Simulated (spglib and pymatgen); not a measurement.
Simulated powder pattern, Fe Kα, λ = 1.93735 Å (kinematic, ideal powder, no thermal factors, no anomalous dispersion; the 14 strongest lines at most, above 1 %, up to 2θ = 90°):

| 2θ (°) | I/Imax (%) |
|---|---|
| 12.37 | 20 |
| 23.31 | 20 |
| 40.39 | 14 |
| 43.10 | 71 |
| 44.58 | 38 |
| 44.63 | 100 |
| 46.67 | 38 |
| 46.95 | 29 |
| 47.31 | 54 |
| 47.67 | 23 |
| 65.80 | 26 |
| 82.98 | 14 |
| 83.58 | 13 |
| 84.49 | 15 |

Question: To which candidate does the pattern belong?
A) Tm5(In2Pt)2, Pbam (No. 55), a = 7.9905 Å, b = 17.9806 Å, c = 3.5667 Å, α = β = γ = 90.00°
B) Tm8In3Co, P6₃mc (No. 186), a = b = 10.1457 Å, c = 6.9115 Å, α = β = 90.00°, γ = 120.00°
C) Tm4CdPt, F-43m (No. 216), a = b = c = 13.4240 Å, α = β = γ = 90.00°
D) Tm2Pt2O7, Fd-3m, origin choice 1 (No. 227), a = b = c = 10.0906 Å, α = β = γ = 90.00°

Answer: A, Tm5(In2Pt)2, Pbam (No. 55), a = 7.9905 Å, b = 17.9806 Å, c = 3.5667 Å, α = β = γ = 90.00°

Other candidates: Tm4CdPt, DFT-relaxed, Materials Project mp-1208037; Tm8In3Co, DFT-relaxed, Materials Project mp-1192642; Tm2Pt2O7, DFT-relaxed, Materials Project mp-1101257.

The structure is the DFT-relaxed one (GGA, GGA+U or r2SCAN) of Materials Project entry mp-1208203. Worked out with spglib and pymatgen to 0.01 Å.
